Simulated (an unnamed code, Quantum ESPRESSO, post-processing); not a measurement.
# C2 chain between two Mg chains: ballistic transmission, part 4 of 4

Aim: the zero-bias transmission with pwcond for this junction: C2 chain between two Mg chains.

Quantum ESPRESSO 7.5; plane-wave DFT, PBE, GBRV ultrasoft pseudopotentials; cross-check by the unnamed code with PAW datasets.

So far. Step 2 (SCF with pw.x): The run needed 24 iterations to bring the estimated error under 1e-07 Ry; the largest force on any atom, held or free, is 1.26 eV/Å. Step 3 (Transmission with pwcond.x): At no point does T exceed the number of channels.

### 5. The same in the unnamed code

A second code with its own PAW datasets, on the same atoms.

Level of this step: plane-wave DFT, PBE, unnamed-code PAW (unnamed code).

File input.yaml:

```yaml
crystal:
  lattice:
    - [7.5, 0.0, 0.0]
    - [0.0, 7.5, 0.0]
    - [0.0, 0.0, 32.2868]
  atoms:
    - { symbol: Mg, position: [0.5, 0.5, 0.0] }
    - { symbol: Mg, position: [0.5, 0.5, 0.0929172293] }
    - { symbol: Mg, position: [0.5, 0.5, 0.1858344587] }
    - { symbol: Mg, position: [0.5, 0.5, 0.278751688] }
    - { symbol: Mg, position: [0.5, 0.5, 0.3716689173] }
    - { symbol: C, position: [0.5, 0.5, 0.4344933533] }
    - { symbol: C, position: [0.5, 0.5, 0.4725894173] }
    - { symbol: Mg, position: [0.5, 0.5, 0.5354138533] }
    - { symbol: Mg, position: [0.5, 0.5, 0.6283310827] }
    - { symbol: Mg, position: [0.5, 0.5, 0.721248312] }
    - { symbol: Mg, position: [0.5, 0.5, 0.8141655413] }
    - { symbol: Mg, position: [0.5, 0.5, 0.9070827707] }
kpoints:
  mp_grid: { grid: [1, 1, 4] }
hamiltonian:
  xc: pbe
scf:
  occupations: { method: fermi_dirac, width: 0.1 }
  convergence: { dr2_threshold: 1.0e-08 }
output:
  transmission:
    leads: [[0, 1]]
    e_range: [-2.0, 2.0]
    de: 0.05
    kmesh: [1, 1]
    reduced_basis: true
  write_potential: true
  write_density: true
  volumetric_format: npy
  elf: true
```

On the command line:

```
> dft run input.yaml --threads 2 --pin off --max-ram 4096MiB --backend cpu --events-out ev --progress --plain --runs-dir out
```

Numbers of over 12 decimals in the logs are rounded to 6 here.

Output:

```text
Engine: dft, aarch64-unknown-linux-gnu
Pseudopotentials: kind: paw
Pseudopotential: Mg, paw, valence charge 10, recommended cutoff 420 eV (normal), Mg.paw
Pseudopotential: C, paw, valence charge 4, recommended cutoff 420 eV (normal), C.paw
Functional definition: PBE
  parameter kappa = 0.804
  parameter beta = 0.066725
  exchange = pbe_x(kappa = kappa, mu = beta*pi^2/3)
  correlation = pbe_c(beta = beta)
Crystal: 12 atoms, lattice volume = 1816.132 Å³
Basis set: ecut = 420 eV, 35539 PW (Γ)
Bands: 66, of which v1, the nominal top of the filled ones, is band 54 counted from 1 (53 counted from 0)
Symmetry: 16 space group operations
Space group: P4/mmm (ITA 123), of the structure as read, at distance tolerance 1.2e-4 Å
k-points: 3 of 4
Non-local potential: Mg, projectors of the file, l = 0: 3, l = 1: 2, l = 2: 1
Non-local potential: C, projectors of the file, l = 0: 2, l = 1: 2, l = 2: 1
PAW form: soft (Blöchl's): semilocal exchange-correlation on the pseudo side does not see the compensation charge
PAW one-centre angular grid: Mg, 110 points (default); XC on 64 Gauss nodes
PAW one-centre angular grid: C, 110 points (default); XC on 64 Gauss nodes
Initial density: superposition of atomic densities (neutral atoms: chi_scale 0, normalization atom), corrected by the library's trained network
Initial wavefunctions: pseudopotential atomic-orbital guess
Functional: x = pbe(κ = 0.804, μ = 0.219515), c = pbe(β = 0.066725)
SCF iter   1: F=—  HF=-19726.190502 eV  |F-HF|=—  |Δ(HF+E_count)|=         —  Δρ=3.20e-3  dr2=5.13e-1  ethr=1.77e-3  ⟨swp⟩=22.0  Hψ=1145  notcnv=0
preconditioner: auto → LDOS  [insulator: Δε(μ)=0.788 eV  Ē_g=3.758 eV  σ=0.100 eV  W_gap=0.95  n_scr=140 (ndim 8)  ℏωp=4.4 eV  f_vac=0.623  D(μ)=1.12/eV (n_scr^D=2)  ε∞_Penn≈2.4  β→1.0]
SCF iter   2: F=—  HF=-19726.217388 eV  |F-HF|=—  |Δ(HF+E_count)|=   2.69e-2  Δρ=2.06e-3  dr2=1.77e-1  ethr=4.75e-4  ⟨swp⟩=7.3  Hψ=359  notcnv=0
SCF iter   3: F=—  HF=-19726.184493 eV  |F-HF|=—  |Δ(HF+E_count)|=   3.29e-2  Δρ=1.07e-3  dr2=3.96e-2  ethr=1.64e-4  ⟨swp⟩=3.3  Hψ=359  notcnv=0
SCF iter   4: F=—  HF=-19726.176763 eV  |F-HF|=—  |Δ(HF+E_count)|=   7.73e-3  Δρ=1.86e-4  dr2=1.80e-3  ethr=3.67e-5  ⟨swp⟩=2.0  Hψ=249  notcnv=0
SCF iter   5: F=—  HF=-19726.176957 eV  |F-HF|=—  |Δ(HF+E_count)|=   1.94e-4  Δρ=4.80e-5  dr2=9.43e-5  ethr=1.67e-6  ⟨swp⟩=3.0  Hψ=281  notcnv=0
SCF iter   6: F=—  HF=-19726.177025 eV  |F-HF|=—  |Δ(HF+E_count)|=   6.78e-5  Δρ=9.34e-6  dr2=2.30e-6  ethr=8.73e-8  ⟨swp⟩=3.3  Hψ=266  notcnv=0
SCF iter   7: F=—  HF=-19726.176886 eV  |F-HF|=—  |Δ(HF+E_count)|=   1.39e-4  Δρ=1.92e-6  dr2=8.62e-8  ethr=2.13e-9  ⟨swp⟩=5.0  Hψ=422  notcnv=0
SCF iter   8: F=-19726.176886 eV  HF=-19726.176886 eV  |F-HF|=1.68e-9  |Δ(HF+E_count)|=   2.00e-7  Δρ=5.11e-7  dr2=6.80e-9  ethr=9.26e-12  ⟨swp⟩=20.3  Hψ=767  notcnv=0
SCF 1 converged in 8 iterations: F = -19726.176886 eV  dr2 = 6.80e-9
  greatest PAW one-centre occupation: 1.000 electrons in one spin orbital (limit 2), on the Mg atom at site 11 (counted from 0), in its partial waves of l = 0
transmission: 41 of 246 steps passed
transmission: 82 of 246 steps passed
[...]
transmission: 246 of 246 steps passed
WARN: The output density's exchange-correlation potential varies sharply where the density is thin. Do not read a vacuum level from v_tot or v_xc, or from such a field of the output density. On a cell that repeats whose density bears no net charge and no dipole along the vacuum's axis use v_es (v_loc + v_h of the components); under efield.dipole_correction with no amplitude use v_es + v_field, which holds any externa [...]
SCF converged after 8 iterations
Free energy (F): -19726.176886 eV
Harris-Foulkes:  -19726.176886 eV  (|F-HF|=1.68e-9)
Internal energy: -19726.093716 eV  (E = F + TS)
E sigma→0 (E₀):  -19726.135301 eV
Entropy (-TS):   -0.083170 eV (-6.931 meV/atom)
Fermi energy:    -1.415435 eV
--- Per-component energies (eV) ---
  E_band       = -4409.241211
  E_kinetic    = 905.301224
  E_local      = -26146.978173  (includes V_loc(G=0)·N_el)
  E_nonlocal   = 1022.118065
  E_hartree    = 10288.608464
  E_xc         = -360.966685
  E_vxc        = -459.097571  (∫ρ·V_xc dr)
  E_paw        = -3129.129384  (= ΣΔE_a)
  E_vpaw       = -307.801890  (= ΣTr[D̂ρ^β])
  E_aug_tail   = -0.000015  (compensation charges beyond the density's cutoff)
  E_ewald      = -2305.047211
  E_smearing   = -0.083170  (= −TS)
  E_closure    = 0.000000  (closes the sum)
  Σ components = -19726.176886   (vs F -19726.176886, Δ=0.00e0)
--- Band table (eV) ---
  k-point 0: bands = [... 50 lower, -3.4860, -2.8471, -2.3436, -1.6989, -1.0116, -1.0116, -0.8660, -0.8660, ... 8 higher]
  k-point 1: bands = [... 50 lower, -3.4397, -2.8932, -2.3001, -1.7255, -1.0121, -1.0121, -0.8634, -0.8634, ... 8 higher]
  k-point 2: bands = [... 50 lower, -3.3937, -2.9397, -2.2575, -1.7544, -1.0126, -1.0126, -0.8606, -0.8606, ... 8 higher]
--- Transmission ---
  basis      : 497 plane waves across, 41 finite elements along
  points     : 1, standing for a mesh of 1 x 1
  energies   : 81 from -2.000000 to 2.000000 eV about the Fermi level, 0.050000 eV apart; the leads are filled to 0.000000 eV, and channels, transmission and decay are at 0.000000 eV
  crystal 0  : Mg1, at the sites [0, 1], period 3.0000 Å, over 30.00 Å; its Hamiltonian steps by up to 2.2 meV
    offset         : up to 0.0000 Å between an atom of the period and one for which it stands
    channels       : 0.000000e0 a spin
    conductance    : none, the energies end too early or step too widely for 300 K: set another output.transmission.e_range or a lower de, or, where they end at an eighth of basis.ecutwfc, a higher one
    slowest decay  : 0.0180 /Å at (0.0000, 0.0000)
  junction   : crystal 0 to crystal 0, -1.50 to 27.79 Å
    transmission   : 0.000000e0 a spin
    error estimate : 0.000000e0 a spin from the reduction of the transverse basis, at the most 1.322822e-4 at 2.000000 eV
    conductance    : none, the energies end too early or step too widely for 300 K: set another output.transmission.e_range or a lower de, or, where they end at an eighth of basis.ecutwfc, a higher one
```

The job ended after 63 s (2 threads of Arm Neoverse V1, shared host; peak memory 1.7 GiB).

Read from the output:

- free energy: -19726.1769 eV
- energy at zero smearing: -19726.1353 eV
- smearing term TS: 0.08317 eV
- Fermi energy: -1.415 eV
- symmetry operations: 16
- step of the lead's Hamiltonian over a period: 2.2 meV

Per spin. Transmission against energy, zero at the Fermi level:

```csv
energy (eV),transmission
-2.00,0.0762
-1.90,0.0733
-1.80,0.0706
-1.70,0.0680
-1.55,0.0643
-1.45,0.0620
-1.35,0.0598
-1.25,0.0576
-1.15,0.0554
-1.05,0.0532
-0.90,0.0498
-0.80,0.0473
-0.70,0.0447
-0.60,0.0417
-0.50,0.0382
-0.40,0.0341
-0.25,0.0257
-0.15,0.0174
-0.05,0.00452
0.00,0
0.05,0
0.15,0
0.25,0
0.40,4.9e-4
0.50,0.00233
0.60,0.00592
0.70,0.0121
0.80,0.0380
0.90,0.0613
1.05,0.0953
1.15,0.122
1.25,0.154
1.35,0.192
1.45,0.236
1.55,0.288
1.70,0.379
1.80,0.450
1.90,0.533
2.00,0.628
```

Per spin. Open channels against energy, zero at the Fermi level:

```csv
energy (eV),open channels
-2.000,1
-1.800,1
-1.600,1
-1.400,1
-1.200,1
-1.000,1
-0.800,1
-0.600,1
-0.400,1
-0.200,1
0.000,0
0.200,0
0.400,2
0.600,2
0.800,3
1.000,3
1.200,3
1.400,3
1.600,3
1.800,4
2.000,4
```

ELF in the ca plane at fractional y = 0.500, with atoms of Mg and C within 0.2 Å of it. It is the smooth field of the valence electrons, not physical close to the nuclei.

Values, 11 rows by 16 columns, each cell a mean:
```
0.02 0.02 0.04 0.02 0.01 0.10 0.17 0.01 0.00 0.00 0.00 0.00 0.05 0.19 0.04 0.01
0.12 0.09 0.20 0.12 0.07 0.35 0.44 0.04 0.02 0.06 0.04 0.01 0.15 0.52 0.18 0.06
0.44 0.36 0.63 0.46 0.31 0.75 0.72 0.11 0.19 0.25 0.24 0.12 0.30 0.86 0.56 0.29
0.54 0.38 0.90 0.56 0.35 0.93 0.63 0.13 0.60 0.55 0.58 0.42 0.19 0.89 0.75 0.26
0.28 0.23 0.85 0.29 0.23 0.85 0.30 0.22 0.80 0.70 0.70 0.53 0.27 0.60 0.51 0.27
0.28 0.29 0.76 0.29 0.29 0.76 0.29 0.28 0.76 0.54 0.49 0.55 0.35 0.52 0.46 0.35
0.31 0.20 0.89 0.32 0.19 0.90 0.34 0.16 0.79 0.71 0.73 0.52 0.17 0.68 0.57 0.18
0.59 0.46 0.86 0.61 0.42 0.91 0.72 0.15 0.47 0.45 0.48 0.33 0.27 0.92 0.75 0.35
0.33 0.26 0.50 0.34 0.22 0.64 0.66 0.09 0.11 0.18 0.16 0.07 0.26 0.78 0.44 0.21
0.07 0.05 0.13 0.07 0.04 0.25 0.35 0.03 0.01 0.03 0.02 0.01 0.12 0.41 0.12 0.04
0.02 0.01 0.03 0.02 0.01 0.08 0.12 0.01 0.00 0.00 0.00 0.00 0.04 0.14 0.03 0.01
```
Columns run along c (16.0 Å, from fractional 0.16 to 0.65 of the cell), rows up along a (7.5 Å). Atoms in or near the plane, at fractional coordinates: Mg at (0.19, 0.50), Mg at (0.28, 0.50), Mg at (0.37, 0.50), C at (0.43, 0.50), C at (0.47, 0.50), Mg at (0.54, 0.50), Mg at (0.63, 0.50).

Valence density in the ca plane at fractional y = 0.500, with atoms of Mg and C within 0.2 Å of it. It is the smooth field of the valence electrons, not physical close to the nuclei.

Ten steps, logarithmic in the rise over the least value, from '0' (0 e/Å³) to '9' (25 e/Å³), each cell a mean:
```
00000000000000000000000000000000000000000000
00000000000000000000000000000000000000000000
00000000000000000000000000000000000000000000
00000000000000000000000000000000000000000000
00000000000000000000000000000000000000000000
00000000000000000000000000000000000000000000
00000000000000000000000000000000000000000000
00110000001110000011101122222211011100000111
13663100025741000146521233443321266410001575
15996111138972111279832344554432499721113898
14885111137862111168732344444432388611112787
01331000012420000024311223333221133200001242
00000000000000000000000111111110000000000000
00000000000000000000000000000000000000000000
00000000000000000000000000000000000000000000
00000000000000000000000000000000000000000000
00000000000000000000000000000000000000000000
00000000000000000000000000000000000000000000
00000000000000000000000000000000000000000000
00000000000000000000000000000000000000000000
```
Columns run along c (16.0 Å, from fractional 0.16 to 0.65 of the cell), rows up along a (7.5 Å). Atoms in or near the plane, at fractional coordinates: Mg at (0.19, 0.50), Mg at (0.28, 0.50), Mg at (0.37, 0.50), C at (0.43, 0.50), C at (0.47, 0.50), Mg at (0.54, 0.50), Mg at (0.63, 0.50).

### 6. All levels side by side

All levels:

```csv
step,T at the Fermi level (per spin),conductance (G0),r.m.s. T(E) from the first,CPU time of the step (s),peak memory (GiB)
unnamed code,0,-,0,124,1.742
pwcond,0,0,0.03243,-,-
"pwcond, changed setting",0,0,0.03245,-,-
```

Per spin. Table of transmission by energy, zero at the Fermi level:

```csv
energy (eV),unnamed code,pwcond,"pwcond, changed setting"
-2.00,0.0762,0.0725,0.0724
-1.80,0.0706,0.0672,0.0671
-1.60,0.0655,0.0624,0.0623
-1.40,0.0609,0.0581,0.0580
-1.20,0.0565,0.0543,0.0542
-1.00,0.0521,0.0503,0.0503
-0.90,0.0498,0.0482,0.0481
-0.70,0.0447,0.0429,0.0429
-0.50,0.0382,0.0354,0.0353
-0.30,0.0289,0.0217,0.0216
-0.10,0.0117,0,0
0.00,0,0,0
0.10,0,0,0
0.30,0,5.2e-4,5.2e-4
0.50,0.00233,0.00542,0.00542
0.70,0.0121,0.0383,0.0383
0.90,0.0613,0.0816,0.0816
1.00,0.0834,0.107,0.107
1.20,0.137,0.121,0.120
1.40,0.213,0.259,0.259
1.60,0.316,0.371,0.371
1.80,0.450,0.527,0.527
2.00,0.628,0.735,0.735
```

### 7. Results

| Quantity | Value |
| --- | --- |
| conductance by pwcond, in doubt | 0 G₀ |
| conductance by the unnamed code | 0 G₀ |

**Reading.** pwcond (PBE, GBRV ultrasoft) gives 0 G₀ and the unnamed code (PAW) 0 G₀ a cell at the Fermi level; both codes find a gap in the lead at the Fermi level, so the value says nothing about the junction. No independent third code was run. In the second code the Fermi level lies in a gap of the lead, so a small shift of that gap decides the value. A band edge of the second code's lead lies within 0.06 eV of the Fermi level, so the channel count there hangs on small shifts and on temperature. The geometry is as built, not relaxed, and the leads are short.

[Logs are printed without paths, hosts, clocks, repeated set-up lines and the standing remarks that a program may print on its own settings, such as how far it seeks lower states.]

[Hosts, paths, dates, database ids (printed as entryN), source tags and the programs' standing remarks are cut or masked in the printed files.]

[Maps of the electrostatic potential energy from the unnamed code leave out the sawtooth potential of an applied field or a dipole correction, so their vacuum need not be flat; planar profiles and work functions include it.]
